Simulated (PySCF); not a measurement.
Gas-phase reaction: 4 SiO(OH)2 → 2 SiH4 + 5 O2 + 2 SiO

Energies from PySCF (xtb for GFN2), thermal terms from the rigid-rotor harmonic-oscillator model, ideal gas at 1 bar. † marks an energy on the PBE0/def2-TZVP geometry and frequencies; other levels use their own. MP2 and CCSD(T) freeze the core. Open shells (unrestricted): O2 (multiplicity 3); the rest are closed-shell singlets. GFN2 has no spin-polarisation term. SiO(OH)2: computed as isolated molecules; such fragments, hydroxides, amides, oligomers or adducts are transient or little studied in the gas. MP2 isn't extrapolated to the basis-set limit. CCSD(T) isn't extrapolated to the basis-set limit. Warning, large T1 diagnostic: SiO (CCSD(T)/def2-SVP†, CCSD(T)/def2-TZVPP†).

```tsv
level	ΔH°(298 K), kJ
BLYP/def2-TZVP†	2701
CCSD(T)/def2-SVP†	(withheld)
CCSD(T)/def2-TZVPP†	3001
GFN2-xTB	(withheld)
HF/def2-TZVP†	(withheld)
MP2/def2-SVP†	2728
PBE/def2-SVP	2496
PBE0/def2-QZVP†	(withheld)
r2SCAN/def2-TZVP†	2896
```

### Question
Fill in the missing entries.

### Answer

- CCSD(T)/def2-SVP†, ΔH°(298 K), kJ: 2554
- GFN2-xTB, ΔH°(298 K), kJ: 4342
- HF/def2-TZVP†, ΔH°(298 K), kJ: 2643
- PBE0/def2-QZVP†, ΔH°(298 K), kJ: 2916
